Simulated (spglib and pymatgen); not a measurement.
**La2Cu(SeO3)4: one structure**

Input:

```
CELL_PARAMETERS angstrom
     10.89703     0.00000     0.00000
      0.00000     7.21315     0.00000
     -2.94390     0.00000     7.93189
ATOMIC_POSITIONS crystal
  La 0.58620 0.33370 0.23990
  La 0.41380 0.66630 0.76010
  La 0.41380 0.83370 0.26010
  La 0.58620 0.16630 0.73990
  Cu 0.00000 0.50000 0.50000
  Cu 0.00000 0.00000 0.00000
  Se 0.31620 0.17870 0.86770
  Se 0.68380 0.82130 0.13230
  Se 0.68380 0.67870 0.63230
  Se 0.31620 0.32130 0.36770
  Se 0.87220 0.32470 0.13030
  Se 0.12780 0.67530 0.86970
  Se 0.12780 0.82470 0.36970
  Se 0.87220 0.17530 0.63030
  O  0.55720 0.65680 0.09050
  O  0.44280 0.34320 0.90950
  O  0.44280 0.15680 0.40950
  O  0.55720 0.84320 0.59050
  O  0.65410 0.88560 0.92800
  O  0.34590 0.11440 0.07200
  O  0.34590 0.38560 0.57200
  O  0.65410 0.61440 0.42800
  O  0.61230 0.98940 0.21900
  O  0.38770 0.01060 0.78100
  O  0.38770 0.48940 0.28100
  O  0.61230 0.51060 0.71900
  O  0.70720 0.28120 0.03370
  O  0.29280 0.71880 0.96630
  O  0.29280 0.78120 0.46630
  O  0.70720 0.21880 0.53370
  O  0.94430 0.39250 0.67420
  O  0.05570 0.60750 0.32580
  O  0.05570 0.89250 0.82580
  O  0.94430 0.10750 0.17420
  O  0.85660 0.12910 0.82690
  O  0.14340 0.87090 0.17310
  O  0.14340 0.62910 0.67310
  O  0.85660 0.37090 0.32690
```

Task: Find the space group, the conventional cell and the occupied Wyckoff positions.

Result: Monoclinic, point group 2/m, Pearson symbol mP38; the primitive cell holds 38 atoms. Sites, in one of the equivalent choices of origin:

Space group P2₁/c (No. 14); a = 10.897 Å, b = 7.213 Å, c = 8.461 Å, α = γ = 90.00°, β = 110.36°

| atom | site | symmetry | x | y | z |
|---|---|---|---|---|---|
| La | 4e | 1 | 0.5862 | 0.3337 | 0.2399 |
| Cu | 2a | -1 | 0.0000 | 0.0000 | 0.0000 |
| Se | 4e | 1 | 0.3162 | 0.3213 | 0.3677 |
| Se | 4e | 1 | 0.1278 | 0.8247 | 0.3697 |
| O | 4e | 1 | 0.4428 | 0.1568 | 0.4095 |
| O | 4e | 1 | 0.3459 | 0.1144 | 0.0720 |
| O | 4e | 1 | 0.3877 | 0.4894 | 0.2810 |
| O | 4e | 1 | 0.7072 | 0.2812 | 0.0337 |
| O | 4e | 1 | 0.0557 | 0.6075 | 0.3258 |
| O | 4e | 1 | 0.1434 | 0.8709 | 0.1731 |

Coordinates from mp-18267 of the Materials Project (computed, not measured). Analysis: spglib and pymatgen, 0.01 Å.
